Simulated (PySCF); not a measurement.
Gas-phase reaction: 3 SiH2Cl2 + 3 SiO2 = 6 SiHCl + 2 O3

Computed with PySCF (xtb for GFN2) and rigid-rotor harmonic-oscillator thermochemistry at 1 bar. † marks an energy on the PBE0/def2-TZVP geometry and frequencies; other levels use their own. CCSD(T) freezes the core. 6-31G* has spherical d functions here. All species are closed-shell singlets. B3LYP is the form with VWN-RPA correlation. SiHCl: computed as isolated molecules; such fragments, hydroxides, amides, oligomers or adducts are transient or little studied in the gas. CCSD(T) isn't extrapolated to the basis-set limit; its ΔH°(298 K) is 2202.4 kJ in def2-SVP and 2393.8 kJ in def2-TZVPP. The harmonic model lacks anharmonicity and excited electronic states, which grow with temperature; levels with a mode under 35 cm⁻¹ are left out. Strong static correlation: O3. Warning, large T1 diagnostic: O3, SiO2 (CCSD(T)/def2-TZVPP†).

ΔH° and ΔS° at 298 K: B3LYP/6-31G* 2150 kJ, 427 J/K; B3LYP/def2-TZVP† 2338 kJ, 428 J/K; CCSD(T)/def2-TZVPP† 2394 kJ, 428 J/K; GFN2-xTB 3151 kJ, 426 J/K; M06-2X/def2-TZVP† 2462 kJ, 428 J/K.

With the heat capacities included, give log10 K (1 bar) at 800, 1000, 1400, 2000, 2500 K from B3LYP/6-31G*, B3LYP/def2-TZVP†, CCSD(T)/def2-TZVPP†, GFN2-xTB, M06-2X/def2-TZVP†.


| T (K) | B3LYP/6-31G* | B3LYP/def2-TZVP† | CCSD(T)/def2-TZVPP† | GFN2-xTB | M06-2X/def2-TZVP† |
|---|---|---|---|---|---|
| 800 | -118.3 | -130.6 | -134.2 | -183.7 | -138.6 |
| 1000 | -90.4 | -100.2 | -103.1 | -142.8 | -106.7 |
| 1400 | -58.7 | -65.7 | -67.7 | -96.1 | -70.3 |
| 2000 | -35.1 | -40.0 | -41.4 | -61.3 | -43.2 |
| 2500 | -24.2 | -28.1 | -29.2 | -45.2 | -30.7 |
